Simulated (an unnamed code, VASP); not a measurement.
## GeH2: VASP beside the unnamed code

Aim: how closely do two programs agree when they are given the same cell, functional and k mesh? The cell is generated by rule, not measured, and may not be a known phase. Of the first pair: The two relaxations start from unlike cells of this crystal (the structure described is the unnamed code's start), so only their ends are compared.

Method: plane waves, with VASP 6.6.1 beside it; PBEsol, in the unnamed code.

## 1. Set-up

The structure is monoclinic, space group Cm (No. 8). The conventional cell has a = 5.653 Å, b = 3.264 Å, c = 2.887 Å, α = 90.00°, β = 90.00°, γ = 90.00°. Nearest to Ge lie 3 H at 1.68 to 1.86 Å. Nearest to H lie 2 Ge at 1.86 Å. Nearest to H lie 1 Ge at 1.68 Å. Farther neighbours are not listed.

## 2. VASP: relaxation of cell and atoms, PBEsol

The relaxed volume is the usual yardstick between codes: in a stiff, nearly cubic crystal its relative difference is about their pressure difference at one cell divided by the bulk modulus.

Lines of VASP's logs that name or quote its potential files are left out.

File INCAR:

```
SYSTEM = GeH2
PREC = Accurate
ENCUT = 500
EDIFF = 1E-07
NELM = 120
ISMEAR = 1
SIGMA = 0.15
LREAL = .FALSE.
ALGO = Normal
GGA = PS
NBANDS = 14
LORBIT = 11
LWAVE = .FALSE.
LCHARG = .FALSE.
ISIF = 3
IBRION = 2
NSW = 80
EDIFFG = -0.005
LASPH = .TRUE.
GGA_COMPAT = .FALSE.
NELMIN = 4
KPAR = 2
```

File POSCAR:

```
GeH2
1.0
    4.1325072195      0.3997651768      0.4701400317
   -1.7200473511      2.9792096074      0.0000000840
    0.3317211408      0.1915193628      2.5513781612
Ge H
1 2
Direct
    0.1494023674      0.0747011888      0.0432046929
    0.0508733043      0.5254365973      0.0929249937
    0.5764344107      0.2882170990      0.8638703134
```

File KPOINTS:

```
Automatic mesh
0
Gamma
12 12 16
0 0 0
```

Potentials, in the order of the species: Ge_d and H (PBE family, release 64).

The run is started by

```bash
$ mpirun -np 2 vasp_std
```

Numbers of over 12 decimals in the logs are rounded to 6 here.

The log of the run:

```text
[banner, memory and clock lines left out]
running    2 mpi-ranks, on    1 nodes
 distrk:  each k-point on    1 cores,    2 groups
 distr:  one band on    1 cores,    1 groups

 POSCAR found type information on POSCAR GeH
 POSCAR found :  2 types and       3 ions
|                                                                             |
|               ----> ADVICE to this user running VASP <----                  |
|                                                                             |
|     You enforced a specific xc type in the INCAR file but a different       |
|     [... a line on the potential file left out ...]
|     I HOPE YOU KNOW WHAT YOU ARE DOING!                                     |
|                                                                             |

 LDA part: xc-table for (Slater+PW92), standard interpolation
 POSCAR, INCAR and KPOINTS ok, starting setup
 FFT: planning ... GRIDC
 FFT: planning ... GRID_SOFT
 FFT: planning ... GRID
 WAVECAR not read
 entering main loop
       N       E                     dE             d eps       ncg     rms          rms(c)
DAV:   1     0.713046231791E+02    0.71305E+02   -0.68766E+03 18126   0.254E+03
DAV:   2    -0.261932176837E+01   -0.73924E+02   -0.69709E+02 19070   0.402E+02
DAV:   3    -0.106418986697E+02   -0.80226E+01   -0.79815E+01 21506   0.850E+01
DAV:   4    -0.108181346016E+02   -0.17624E+00   -0.17622E+00 20336   0.139E+01
DAV:   5    -0.108207106830E+02   -0.25761E-02   -0.25761E-02 21862   0.194E+00    0.388E+00
DAV:   6    -0.105712246406E+02    0.24949E+00   -0.10045E-01 27848   0.480E+00    0.202E+00
DAV:   7    -0.104956037180E+02    0.75621E-01   -0.96995E-02 24378   0.298E+00    0.333E-01
DAV:   8    -0.104953494543E+02    0.25426E-03   -0.22555E-02 21998   0.173E+00    0.116E-01
DAV:   9    -0.104954858364E+02   -0.13638E-03   -0.73725E-04 21896   0.336E-01    0.697E-02
DAV:  10    -0.104955535390E+02   -0.67703E-04   -0.12306E-04 21438   0.214E-01    0.213E-02
DAV:  11    -0.104955631488E+02   -0.96098E-05   -0.18490E-05 22318   0.738E-02    0.455E-03
DAV:  12    -0.104955635810E+02   -0.43222E-06   -0.20902E-06 22384   0.149E-02    0.212E-03
DAV:  13    -0.104955636836E+02   -0.10262E-06   -0.35811E-07 20816   0.465E-03    0.904E-04
DAV:  14    -0.104955636921E+02   -0.85251E-08   -0.26410E-08 13336   0.157E-03
   1 F= -.10495564E+02 E0= -.10495537E+02  d E =-.104956E+02
[... from here on, the cycles between the ionic steps are left out ...]
   2 F= -.10498506E+02 E0= -.10498481E+02  d E =-.294197E-02
   3 F= -.10499616E+02 E0= -.10499628E+02  d E =-.405266E-02
  27 F= -.10508851E+02 E0= -.10508827E+02  d E =-.497128E-04
  28 F= -.10508925E+02 E0= -.10508919E+02  d E =-.123732E-03
  29 F= -.10508926E+02 E0= -.10508922E+02  d E =-.124777E-03
  30 F= -.10508950E+02 E0= -.10508953E+02  d E =-.238052E-04
  31 F= -.10508992E+02 E0= -.10509016E+02  d E =-.656055E-04
  32 F= -.10508996E+02 E0= -.10509026E+02  d E =-.694700E-04
  33 F= -.10509007E+02 E0= -.10509037E+02  d E =-.113399E-04
  34 F= -.10509007E+02 E0= -.10509037E+02  d E =-.110754E-04
  35 F= -.10509007E+02 E0= -.10509037E+02  d E =-.112806E-04
  36 F= -.10509015E+02 E0= -.10509043E+02  d E =-.825114E-05
  37 F= -.10509021E+02 E0= -.10509045E+02  d E =-.141258E-04
  38 F= -.10509026E+02 E0= -.10509048E+02  d E =-.504384E-05
 ZBRENT: can't locate minimum, use default step
 trial-energy change:   -0.000005  1 .order   -0.000005   -0.000005   -0.000005
 step:   1.3948(harm=  4.8351)  dis= 0.00109  next Energy=   -10.509055 (dE=-0.342E-04)
 bond charge predicted
       N       E                     dE             d eps       ncg     rms          rms(c)
DAV:   1    -0.105090798245E+02   -0.53883E-04   -0.18935E-03 22406   0.478E-01    0.373E-02
DAV:   2    -0.105090510173E+02    0.28807E-04   -0.69653E-05 21648   0.123E-01    0.219E-02
DAV:   3    -0.105090378627E+02    0.13155E-04   -0.18224E-05 23244   0.865E-02    0.366E-03
DAV:   4    -0.105090378931E+02   -0.30378E-07   -0.41898E-06 21500   0.282E-02    0.215E-03
DAV:   5    -0.105090379384E+02   -0.45318E-07   -0.11744E-07 14396   0.487E-03
  39 F= -.10509038E+02 E0= -.10509053E+02  d E =-.169980E-04
 curvature:  -3.95 expect dE=-0.188E-04 dE for cont linesearch -0.390E-05
 trial: gam=-0.11716 g(F)=  0.166E-05 g(S)=  0.311E-05 ort = 0.744E-05 (trialstep = 0.558E+00)
 search vector abs. value=  0.379E-05
 reached required accuracy - stopping structural energy minimisation
```

Hardware: 2 MPI ranks of Intel Xeon 6975P-C (Granite Rapids), shared host.

From OUTCAR (step 2):

```text
ion  position               nearest neighbor table
   1  0.149  0.075  0.043-   3 1.57   2 1.76   2 1.76
   2  0.051  0.525  0.093-   1 1.76   1 1.76
   3  0.576  0.288  0.864-   1 1.57

  LATTYP: Found a base centered monoclinic cell.
 ALAT       =     7.6157466233
 B/A-ratio  =     0.4517081580
 C/A-ratio  =     0.3387679349
 COS(beta)  =    -0.2694272861

 Subroutine GETGRP returns: Found  2 space group operations
 (whereof  2 operations were pure point group operations)

The static configuration has the point symmetry C_1h.

 Found    632 irreducible k-points:

   k-points           NKPTS =    632   k-points in BZ     NKDIM =    632   number of bands    NBANDS=     14

   dimension x,y,z NGX =    30 NGY =   28 NGZ =   20
   dimension x,y,z NGXF=    60 NGYF=   56 NGZF=   40

   ENCUT  =  500.0 eV  36.75 Ry    6.06 a.u.   7.62  6.27  4.70*2*pi/ulx,y,z

   NELECT =      16.0000    total number of electrons

 k-points in reciprocal lattice and weights: Automatic mesh
   0.00000000  0.00000000  0.00000000       0.000
   0.08333333  0.00000000 -0.00000000       0.001
   0.16666667  0.00000000 -0.00000000       0.001
   0.25000000  0.00000000 -0.00000000       0.001
   0.33333333  0.00000000  0.00000000       0.001
   0.41666667 -0.00000000 -0.00000000       0.001
   0.50000000  0.00000000 -0.00000000       0.000
   0.00000000  0.08333333 -0.00000000       0.002
   0.08333333  0.08333333  0.00000000       0.002
[...]
0.16666667  0.50000000  0.50000000       0.002
   0.25000000  0.50000000  0.50000000       0.001

 average (electrostatic) potential at core
       1 -76.2208       2 -34.2484       3 -33.4562

 E-fermi :   2.5229

 k-point     1 :       0.0000    0.0000    0.0000
  band No.  band energies     occupation
    ...
      3     -21.7921      2.00000
      4     -21.7748      2.00000
      5     -21.7141      2.00000
      6      -9.6562      2.00000
      7      -0.7050      2.00000
      8       3.9001     -0.00000
      9       4.2803     -0.00000
     10       4.8086     -0.00000
     11      11.1535      0.00000
     12      12.2023      0.00000
    ...

 k-point     2 :       0.0833    0.0000   -0.0000
  band No.  band energies     occupation
    ...
      3     -21.7919      2.00000
      4     -21.7748      2.00000
      5     -21.7141      2.00000
      6      -9.6143      2.00000
      7      -1.0412      2.00000
      8       4.1291     -0.00000
      9       4.2399     -0.00000
     10       4.9677     -0.00000
     11      11.3281      0.00000
     12      12.3761      0.00000
    ...

 k-point     3 :       0.1667    0.0000   -0.0000
  band No.  band energies     occupation
    ...
      3     -21.7916      2.00000
      4     -21.7748      2.00000
      5     -21.7140      2.00000
      6      -9.4937      2.00000
      7      -1.7929      2.00000
      8       4.1337     -0.00000
      9       4.2385     -0.00000
     10       5.7802      0.00000
     11      11.8171      0.00000
     12      12.6259      0.00000
    ...

  Total        0.0022223      0.0086545      0.0071346     -0.0055704      0.0002505      0.0004340
  in kB        0.1047478      0.4079239      0.3362840     -0.2625582      0.0118091      0.0204548
  external PRESSURE =       0.2829852 kB  Pullay stress =       0.0000000 kB

  energy-cutoff  :      500.00
  volume of cell :       33.99
      direct lattice vectors                 reciprocal lattice vectors
     4.309590110  0.507072589  0.561742039     0.223019078  0.128760114 -0.047017202
    -1.715657852  2.971606844  0.000000100    -0.034207192  0.316768743 -0.023508601
     0.403364689  0.232882800  2.551067090    -0.049108543 -0.028352842  0.402345962

 POSITION                                       TOTAL-FORCE (eV/Angst)
 -----------------------------------------------------------------------------------
      0.55878      0.32261      0.21606         0.001641      0.000948     -0.000243
     -0.63062      1.61698      0.28676        -0.003687     -0.002129      0.001982
      2.29839      1.32698      2.48456         0.002046      0.001181     -0.001739
 -----------------------------------------------------------------------------------
    total drift:                                0.000418      0.000199     -0.000148

  FREE ENERGIE OF THE ION-ELECTRON SYSTEM (eV)
  ---------------------------------------------------
  free  energy   TOTEN  =       -10.5090379384 eV

  energy  without entropy=      -10.5090824854  energy(sigma->0) =      -10.50905279

 reached required accuracy - stopping structural energy minimisation

 total charge
# of ion       s       p       d       tot
------------------------------------------
    1        1.144   1.221  10.050  12.415
    2        0.503   0.016   0.000   0.520
    3        0.527   0.013   0.000   0.540
--------------------------------------------------
tot          2.173   1.251  10.050  13.474

[... 3 further parts left out ...]
```

CONTCAR:

```
GeH2
   1.00000000000000
     4.3095901099208467    0.5070725894208779    0.5617420392738907
    -1.7156578515135728    2.9716068441796493    0.0000001000723685
     0.4033646886447836    0.2328827997758811    2.5510670897193610
  Ge              H
     1     2
Direct
     0.1559991192943226    0.0779995647484402    0.0503420064298492
     0.0540810691057039    0.5270404797045016    0.1005006527149873
     0.5666298939999751    0.2833148406470579    0.8491573408551631
```

The run keeps the 2 symmetry operations of its start, so it cannot find a distortion of lower symmetry.

## 3. The unnamed code: relaxation of cell and atoms, PBEsol

The unnamed code runs on its default PAW (the set named soft_2) files.

Its own start cell and the same functional, mesh and smearing now go to the unnamed code, which takes its cutoff from its data sets.

File input.yaml:

```yaml
crystal:
  lattice:
    - [3.2636993612, 0.0, 0.0]
    - [-1.6318496806, 2.8264465571, 0.0]
    - [0.0, 0.0, 2.887496109]
  atoms:
    - { symbol: Ge, position: [0.0031425608, 0.0015712804, 0.0] }
    - { symbol: H, position: [0.2201169701, 0.6100584851, 0.2221277422] }
    - { symbol: H, position: [0.5534503035, 0.2767251517, 0.7778722578] }
kpoints:
  mp_grid: { grid: [12, 12, 16] }
hamiltonian:
  xc: pbesol
scf:
  occupations: { method: methfessel_paxton, width: 0.15 }
output:
  forces: true
  stress: true
  eigenvalues: true
relax:
  adjacent_minimum: "off"
  f_tol: 0.002
  max_steps: 120
  cell: { stress_tol: 0.03 }
```

The run is started by

```bash
$ dft run input.yaml --threads 4 --pin off --max-ram 7168MiB --backend cpu --events-out ev --progress --plain --runs-dir out
```

The log of the run:

```text
Engine: dft, aarch64-unknown-linux-gnu
Pseudopotentials: kind: paw
Pseudopotential: Ge, paw, valence charge 14, recommended cutoff 420 eV (normal), Ge.paw
Pseudopotential: H, paw, valence charge 1, recommended cutoff 420 eV (normal), H.paw
Functional definition: PBEsol
  exchange = pbesol_x
  correlation = pbesol_c
Crystal: 3 atoms, lattice volume = 26.636 Å³
Basis set: ecut = 420 eV, 525 PW (Γ), exchange–correlation on 48×48×40 points (8 copies of the dense FFT grid, shifted against one another)
Bands: 12, of which v1, the nominal top of the filled ones, is band 8 counted from 1 (7 counted from 0)
Symmetry: 2 space group operations
Space group: Cm (ITA 8), of the structure as read, at distance tolerance 3.0e-5 Å
k-points: 632 of 2304 (time reversal used)
Non-local potential: Ge, projectors of the file, l = 0: 2, l = 1: 2, l = 2: 3, l = 3: 1
Non-local potential: H, projectors of the file, l = 0: 2, l = 1: 1
PAW form: soft (Blöchl's): semilocal exchange-correlation on the pseudo side does not see the compensation charge
PAW frozen core: Ge, regenerated for the run's functional, and the local potential with it (the file was generated under x = pbe(κ = 0.804, μ = 0.219515), c = pbe(β = 0.066725))
PAW one-centre angular grid: Ge, 590 points (default); XC on 64 Gauss nodes
PAW one-centre angular grid: H, 110 points (default); XC on 64 Gauss nodes
Initial density: superposition of atomic densities (neutral atoms: chi_scale 0, normalization atom), corrected by the library's trained network
Initial wavefunctions: pseudopotential atomic-orbital guess
Functional: x = pbesol(κ = 0.804, μ = 0.123457), c = pbesol(β = 0.046)
SCF iter   1: F=—  HF=-4283.330666 eV  |F-HF|=—  |Δ(HF+E_count)|=         —  Δρ=4.21e-3  dr2=2.54e-3  ethr=1.77e-3  ⟨swp⟩=4.9  Hψ=38318  notcnv=0
preconditioner: auto → none  [metal: Δε(μ)=0.002 eV  Ē_g=23.607 eV  σ=0.150 eV  W_gap=0.01  n_scr=8 (ndim 8)  ℏωp=28.8 eV  f_vac=0.000  D(μ)=0.34/eV (n_scr^D=0)  sad-step TF]
SCF iter   2: F=—  HF=-4283.329804 eV  |F-HF|=—  |Δ(HF+E_count)|=   8.62e-4  S|Δr|=    0.00e0  Δρ=2.17e-3  dr2=7.23e-4  ethr=1.59e-5  ⟨swp⟩=2.7  Hψ=17578  notcnv=0
SCF iter   3: F=—  HF=-4283.329700 eV  |F-HF|=—  |Δ(HF+E_count)|=   1.04e-4  S|Δr|=    0.00e0  Δρ=3.36e-4  dr2=2.21e-5  ethr=4.52e-6  ⟨swp⟩=1.8  Hψ=8564  notcnv=0
SCF iter   4: F=—  HF=-4283.329703 eV  |F-HF|=—  |Δ(HF+E_count)|=   2.72e-6  S|Δr|=    0.00e0  Δρ=7.87e-5  dr2=1.10e-6  ethr=1.38e-7  ⟨swp⟩=2.0  Hψ=12554  notcnv=0
SCF iter   5: F=-4283.329702 eV  HF=-4283.329702 eV  |F-HF|=5.16e-8  |Δ(HF+E_count)|=   1.73e-7  S|Δr|=    0.00e0  Δρ=1.81e-5  dr2=3.88e-8  ethr=6.25e-10  ⟨swp⟩=5.2  Hψ=35487  notcnv=0
SCF 1 converged in 5 iterations: F = -4283.329702 eV  dr2 = 3.88e-8
  greatest PAW one-centre occupation: 0.998 electrons in one spin orbital (limit 2), on the Ge atom at site 0 (counted from 0), in its partial waves of l = 2
relax step   1: F+E_penalty+E_count = -4283.32970247 eV  Δ(F+E_penalty+E_count) = +0.000e0 eV  max|allowed force component| = 2.623e-1 eV/Å  Δτ_max = 0.0000 Å  P = +4.100 GPa  Ω = 26.636 Å³  (5 SCF iters, dr2 threshold 1.00e-7 eV, accepted)
[...]
relax step  26: F+E_penalty+E_count = -4283.77256862 eV  Δ(F+E_penalty+E_count) = +4.221e-4 eV  max|allowed force component| = 1.084e-1 eV/Å  Δτ_max = 0.0095 Å  P = +0.217 GPa  Ω = 34.368 Å³  energy of the carried Pulay correction = -3.359e-4 eV  (5 SCF iters, dr2 threshold 1.22e-7 eV, rejected (line search))
[...]
relax step  27: F+E_penalty+E_count = -4283.77309862 eV  Δ(F+E_penalty+E_count) = -1.079e-4 eV  max|allowed force component| = 1.323e-3 eV/Å  Δτ_max = 0.0037 Å  P = +0.043 GPa  Ω = 34.311 Å³  energy of the carried Pulay correction = -2.946e-4 eV  (7 SCF iters, accepted)
[...]
relax step  28: F+E_penalty+E_count = -4283.77310058 eV  Δ(F+E_penalty+E_count) = -1.952e-6 eV  max|allowed force component| = 1.384e-3 eV/Å  Δτ_max = 0.0066 Å  P = +0.006 GPa  Ω = 34.441 Å³  energy of the carried Pulay correction = -3.940e-4 eV  (4 SCF iters, dr2 threshold 5.46e-8 eV, accepted)
[...]
relax step  29: F+E_penalty+E_count = -4283.77353492 eV  Δ(F+E_penalty+E_count) = -4.343e-4 eV  max|allowed force component| = 1.271e-3 eV/Å  Δτ_max = 0.0000 Å  P = +0.002 GPa  Ω = 34.441 Å³  stress off target by 2.69e-2 GPa  SCF on the basis re-selected at this cell (its energy is not comparable with the rows above)  (7 SCF iters)
basis re-selected at this cell: Δ(F+E_penalty+E_count) = -4.343e-4 eV, ΔP = -0.004 GPa vs the last step (what re-selecting the basis moved, of the pressure what is left beyond the Pulay correction that the steps carried, after the strain that the cell walked since its last selection, with what the two solves' SCF thresholds leave and, on support functions, any second-order correction that the steps lacked; it is no m [...]
SCF converged after 7 iterations
Stability not checked: this state was not tested for a lower state beside it, because cold or Methfessel-Paxton smearing, or corrected tetrahedra, fill the levels in a way that the test cannot read (fill_not_monotonic; see scf.lower_state_search)
Free energy (F): -4283.773535 eV
Harris-Foulkes:  -4283.773535 eV  (|F-HF|=8.19e-12)
Internal energy: -4283.773473 eV  (E = F + TS)
E sigma→0 (E₀):  -4283.773519 eV
Entropy (-TS):   -0.000062 eV (-0.021 meV/atom)
Fermi energy:    4.925927 eV
Step filling:    the computed levels leave a gap of 0.0087 eV = 0.1 smearing widths at the electron count; against every level under it full and every level over it empty, smearing changes F+E_penalty+E_count by -0.127 meV and its σ→0 estimate by -0.112 meV
--- Per-component energies (eV) ---
  E_band       = -197.529605
  E_kinetic    = 136.958633
  E_local      = -2705.359519  (includes V_loc(G=0)·N_el)
  E_nonlocal   = 422.793208
  E_hartree    = 1174.321806
  E_xc         = -91.862991
  E_vxc        = -86.720577  (∫ρ·V_xc dr)
  E_paw        = -1979.713260  (= ΣΔE_a)
  E_vpaw       = -313.843215  (= ΣTr[D̂ρ^β])
  E_aug_tail   = -0.001790  (compensation charges beyond the density's cutoff)
  E_ewald      = -1241.827495
  E_core_change = 0.917936  (= ΣΔE_core)
  E_smearing   = -0.000062  (= −TS)
  E_closure    = 0.000000  (closes the sum)
  Σ components = -4283.773535   (vs F -4283.773535, Δ=0.00e0)
--- Forces (eV/Å), atoms counted from 1 ---
  atom   1  Ge    -0.00127088    -0.00073374     0.00007239
  atom   2  H      0.00052245     0.00030164     0.00015513
  atom   3  H      0.00074828     0.00043202    -0.00022745
  max |Σ_I F_I| component: 1.51e-7 eV/Å
--- Stress (GPa, compression-positive) ---
        0.017391       0.010454       0.010775
        0.010454       0.005320       0.006221
        0.010775       0.006221      -0.017639
  P = ⅓ Tr σ = 0.0017 GPa (0.017 kbar)
--- Band table (eV; the first three rows and the last of 632) ---
  k-point 0: bands = [... 4 lower, -19.3618, -7.1964, 1.6258, 6.2728, 6.6699, 7.1772, 13.5517, 14.6110]
  k-point 1: bands = [... 4 lower, -19.3660, -7.1114, 1.6314, 6.3668, 6.7451, 7.2407, 13.4853, 14.1224]
  k-point 2: bands = [... 4 lower, -19.3779, -6.8573, 1.6563, 6.5541, 6.9679, 7.4659, 11.9381, 14.0273]
  k-point 631: bands = [... 4 lower, -19.3463, -3.2144, 0.9148, 2.5769, 9.3318, 9.6429, 10.3287, 14.6326]
--- Relaxed structure (26 steps of the walk, 25 accepted, 3 SCFs on fresh bases) ---
  F+E_penalty+E_count = -4283.77353492 eV   max|allowed force component| = 1.271e-3 eV/Å   (the final SCF, on the basis selected at the relaxed cell)
  cell:  # Å, volume = 34.4414 Å³
    - [4.356178, 0.531466, 0.502503]
    - [-1.717826, 2.975362, 0.0]
    - [0.444580, 0.256678, 2.546293]
  atoms:
    - { symbol: Ge, position: [0.157167, 0.078583, 0.050604] }
    - { symbol: H, position: [0.055420, 0.527710, 0.101207] }
    - { symbol: H, position: [0.564123, 0.282062, 0.848189] }
```

Run time: 2.4 min. Hardware: 4 threads of Arm Neoverse V2, shared host; peak memory 0.64 GiB.

In the SCF lines HF is the Harris–Foulkes energy and dr2 the Hartree energy of the density residual, in eV; the loop may stop once dr2 is under the threshold and the program's other checks hold. Hψ counts applications of the Hamiltonian.

## 4. Comparison

Known differences besides the potentials themselves: the cutoff is 420 eV in the unnamed code and 500 eV in VASP; the unnamed code makes its cores anew for this functional, VASP keeps those of its PBE data sets; the unnamed code adds a Pulay correction to the stress that steers its cell, VASP none. Total energies have different zeros and are not compared.

The two programs side by side:

| quantity | unnamed code | VASP | difference |
| --- | --- | --- | --- |
| volume (Å³) | 34.44 | 33.99 | +1.32 % |
| edge a after relaxation, in the typed setting (Å) | 4.417 | 4.375 | +0.95 % |
| edge b after relaxation, in the typed setting (Å) | 3.436 | 3.431 | +0.13 % |
| edge c after relaxation, in the typed setting (Å) | 2.598 | 2.593 | +0.17 % |

(Part 1 of 2 ends here.)

[Lines on the potential files, build, host, timing and source positions are cut from VASP's logs without a mark.]

[Logs are printed without paths, hosts, clocks, repeated set-up lines and the standing remarks that a program may print on its own settings, such as how far it seeks lower states.]

[Hosts, paths, dates, database ids (printed as entryN), source tags and the programs' standing remarks are cut or masked in the printed files.]

[VASP runs that did not converge can be left out without a line of their own.]
